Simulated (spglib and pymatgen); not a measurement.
# Tb5(In2Pt)2 structure problem

An unreduced description of a crystal follows.

```xyz
22
Lattice="0.0000 -18.2293 0.0000 -8.0890 0.0000 0.0000 -8.0890 18.2293 -3.6484" Properties=species:S:1:pos:R:3 pbc="T T T"
In    -8.7382    -3.9115    -0.6332
In    -4.0461    -6.3921    -0.6332
In    -7.0006    -7.8643    -0.6332
In    -5.7837    -2.4393    -0.6332
In    -4.6937     2.7225    -0.6332
In    -8.0906   -13.0261    -0.6332
In    -2.9561   -11.5539    -0.6332
In    -1.7392     1.2503    -0.6332
Pt    -2.1373    -8.7280    -0.6332
Pt    -6.6025     0.3866    -0.6332
Pt    -6.1817   -10.6902    -0.6332
Pt    -2.5581    -1.5756    -0.6332
Tb    -5.4572     5.5029    -2.4574
Tb    -8.3572    -1.1366    -2.4574
Tb   -12.5160     9.0623    -2.4574
Tb    -6.3921    -5.1518    -2.4574
Tb   -10.4366     3.9629    -2.4574
Tb    -9.5017    11.5375    -2.4574
Tb    -7.3271     2.4229    -2.4574
Tb   -11.3715    -3.6118    -2.4574
Tb    -8.4716     7.9780    -2.4574
Tb   -12.4017    -0.0523    -2.4574
```

**Question.** Determine the space group and list the independent atoms.

**Answer.** Orthorhombic, point group mmm, Pearson symbol oP22; the primitive cell holds 22 atoms. Sites, in one of the equivalent choices of origin:

Space group Pbam (No. 55); a = 8.089 Å, b = 18.229 Å, c = 3.648 Å, α = β = γ = 90.00°

| atom | site | symmetry | x | y | z |
|---|---|---|---|---|---|
| Tb | 4g | ..m | 0.1156 | 0.4155 | 0.0000 |
| Tb | 4g | ..m | 0.2429 | 0.2203 | 0.0000 |
| Tb | 2a | ..2/m | 0.0000 | 0.0000 | 0.0000 |
| In | 4h | ..m | 0.4248 | 0.3512 | 0.5000 |
| In | 4h | ..m | 0.2900 | 0.0680 | 0.5000 |
| Pt | 4h | ..m | 0.0260 | 0.3038 | 0.5000 |

The structure is the DFT-relaxed one (GGA, GGA+U or r2SCAN) of Materials Project entry mp-1208691. Analysis: spglib and pymatgen, 0.01 Å.
